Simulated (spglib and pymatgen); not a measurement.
**FeCu3S4: one structure**

```cif
data_Cu6Fe2S8
_chemical_formula_sum 'Fe2 Cu6 S8'
_space_group_name_H-M_alt 'I-42m'
_space_group_IT_number 121
_space_group_name_Hall 'I -4 2'
_cell_length_a 5.22287
_cell_length_b 5.22287
_cell_length_c 10.33549
_cell_angle_alpha 90.000
_cell_angle_beta 90.000
_cell_angle_gamma 90.000
loop_
_atom_site_label
_atom_site_type_symbol
_atom_site_symmetry_multiplicity
_atom_site_Wyckoff_symbol
_atom_site_fract_x
_atom_site_fract_y
_atom_site_fract_z
_atom_site_occupancy
Fe1 Fe 2 a 0.00000 0.00000 0.00000 1
Cu1 Cu 2 b 0.00000 0.00000 0.50000 1
Cu2 Cu 4 d 0.00000 0.50000 0.25000 1
S1 S 8 i 0.24362 0.24362 0.12253 1
```

Task: Which lines does a powder of this crystal give with neutron radiation (λ = 1.5401 Å)?

Result: Simulated powder pattern, neutron, λ = 1.5401 Å (kinematic, ideal powder, no thermal factors, coherent scattering alone; the 30 strongest lines at most, above 1 %, up to 2θ = 90°):

```json
[
 {"2θ (°)": "29.70", "d (Å)": "3.005", "I/Imax (%)": "100", "hkl": "(112)"},
 {"2θ (°)": "34.30", "d (Å)": "2.611", "I/Imax (%)": "14", "hkl": "(200)"},
 {"2θ (°)": "34.68", "d (Å)": "2.584", "I/Imax (%)": "7.1", "hkl": "(004)"},
 {"2θ (°)": "49.29", "d (Å)": "1.847", "I/Imax (%)": "32", "hkl": "(220)"},
 {"2θ (°)": "49.57", "d (Å)": "1.837", "I/Imax (%)": "64", "hkl": "(204)"},
 {"2θ (°)": "58.61", "d (Å)": "1.573", "I/Imax (%)": "61", "hkl": "(312)"},
 {"2θ (°)": "59.11", "d (Å)": "1.561", "I/Imax (%)": "30", "hkl": "(116)"},
 {"2θ (°)": "61.67", "d (Å)": "1.502", "I/Imax (%)": "11", "hkl": "(224)"},
 {"2θ (°)": "72.28", "d (Å)": "1.306", "I/Imax (%)": "18", "hkl": "(400)"},
 {"2θ (°)": "73.17", "d (Å)": "1.292", "I/Imax (%)": "9.0", "hkl": "(008)"},
 {"2θ (°)": "80.04", "d (Å)": "1.198", "I/Imax (%)": "20", "hkl": "(332)"},
 {"2θ (°)": "80.47", "d (Å)": "1.192", "I/Imax (%)": "40", "hkl": "(316)"},
 {"2θ (°)": "82.50", "d (Å)": "1.168", "I/Imax (%)": "7.5", "hkl": "(420)"},
 {"2θ (°)": "82.72", "d (Å)": "1.165", "I/Imax (%)": "7.4", "hkl": "(404)"},
 {"2θ (°)": "83.36", "d (Å)": "1.158", "I/Imax (%)": "7.3", "hkl": "(208)"}
]
```

Coordinates from mp-1078387 of the Materials Project (computed, not measured). (spglib and pymatgen; tolerance 0.01 Å.)
